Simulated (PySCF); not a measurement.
Gas-phase reaction: CH3GeH3 + 2 Ge(CH3)4 ⇌ 3 GeH3 + 3 C3H7 (i-propyl)

Computed with PySCF and rigid-rotor harmonic-oscillator thermochemistry at 1 bar. † marks an energy on the PBE0/def2-TZVP geometry and frequencies; other levels use their own. 6-31G* has spherical d functions here. Open shells (unrestricted): GeH3 (multiplicity 2), C3H7 (i-propyl) (multiplicity 2); the rest are closed-shell singlets. B3LYP is the form with VWN-RPA correlation. Ge: all electrons, no relativistic terms. GeH3: computed as isolated molecules; such fragments, hydroxides, amides, oligomers or adducts are transient or little studied in the gas.

LDA/def2-TZVP† gives ΔH°(298 K) = 1175 kJ.

**Question.** What do B3LYP/6-31G*, BLYP/def2-TZVP†, PBE/def2-TZVP† give?

**Answer.** B3LYP/6-31G*: 958 kJ; BLYP/def2-TZVP†: 965 kJ; PBE/def2-TZVP†: 1030 kJ. For scale, ΔH°(298 K) is 1175 kJ at this level, 1102 kJ at ωB97M-V/def2-TZVP†, and runs from 715 to 1204 kJ over the 18 levels computed.
